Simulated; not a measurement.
Band structure of VFe (P1, 2 atoms in the cell).

```yaml
crystal:
  lattice:
    - [2.93951, 0.00000, 0.00000]
    - [0.00000, 2.93951, 0.00000]
    - [0.00000, 0.00000, 2.93951]
  atoms:
    - { symbol: V, position: [0.51485, 0.49475, 0.49972], spin: 2.0 }
    - { symbol: Fe, position: [0.98515, 0.00525, 0.00028], spin: 4.0 }
```
(The spins are starting values, not results.)

Method of the run: LDA (PW92), PAW files made with PBE (plane waves).

Settings: kpoints.mp_grid.grid = 6 6 6; hamiltonian.xc = lda; hamiltonian.pseudopotentials = {kind: paw} (an earlier, softer set of the program's PAW files); magnetization.spin_polarized = true; scf.occupations.method = fermi_dirac; scf.occupations.width = 0.0073 Ry; kpoints.band_path.npoints = 8.

The starting cell comes from a database of computed structures (which also holds hypothetical and non-ambient phases and stackings), without a prior relaxation at this level. Its atoms were displaced at random from the sites of space group no. 221. With one magnetic atom in the cell only a parallel order is possible. The program warned that a starting moment was not kept.

Levels in eV from the Fermi level, bands 12 to 19 of the first spin channel:
| point | 12 | 13 | 14 | 15 | 16 | 17 | 18 | 19 |
|---|---|---|---|---|---|---|---|---|
| Γ | -1.58 | -1.55 | -1.55 | 0.39 | 0.44 | 2.06 | 2.06 | 2.09 |
| X | -1.77 | -1.63 | -1.04 | -1.02 | 0.13 | 0.18 | 0.24 | 1.43 |
| M | -2.64 | -0.72 | -0.28 | 0.56 | 0.73 | 1.05 | 2.13 | 2.15 |
| R | -2.19 | -2.18 | -2.17 | -0.69 | -0.68 | 2.19 | 2.19 | 8.31 |

Bands cross the Fermi level along this path, so the cell is metallic at this level.

The net moment of the cell came out as 0.77 μB.

Keys are those of the program.
